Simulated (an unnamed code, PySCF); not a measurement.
Reaction (SMILES): c1ccncc1 [pyridine] + 9 [H][H] (H2) → 5 C (CH4) + N (NH3)
Geometries: B3LYP-D3(BJ)/def2-TZVP minima from the unnamed code. Frequencies are from the unnamed code or PySCF. Unstable Hartree-Fock reference: c1ccncc1.

Property: energy of full hydrogenation (enthalpy at 298 K, with B3LYP-D3(BJ) rigid-rotor harmonic-oscillator terms), in kcal/mol. Valence correlation only, unless marked. Spin-orbit coupling is left out. No relativistic terms. Basis-set limits of correlation are two-point, X^-3; Hartree-Fock from the larger set. The bracket is a focal-point correction in the basis named.

| level | program | energy of full hydrogenation (kcal/mol) |
|---|---|---|
| HF-D3(BJ)/def2-TZVPD | PySCF + dftd3 | -142.0 |
| r2SCAN0/def2-TZVPD | unnamed code | ___ |
| LC-wPBE/def2-TZVPD | unnamed code | ___ |
| B2PLYP-D3(BJ)/def2-TZVPD | unnamed code + dftd3 | -127.8 |
| SCS-MP2/STO-3G | unnamed code | -138.4 |
| RI-MP2/CBS(cc-pVTZ,cc-pVQZ)+[CCSD(T)-MP2]/cc-pVTZ | unnamed code | ___ |

**Question.** Complete the blanks.

**Answer.** 
- r2SCAN0/def2-TZVPD, energy of full hydrogenation (kcal/mol): -143.2
- LC-wPBE/def2-TZVPD, energy of full hydrogenation (kcal/mol): -152.3
- RI-MP2/CBS(cc-pVTZ,cc-pVQZ)+[CCSD(T)-MP2]/cc-pVTZ, energy of full hydrogenation (kcal/mol): -134.4
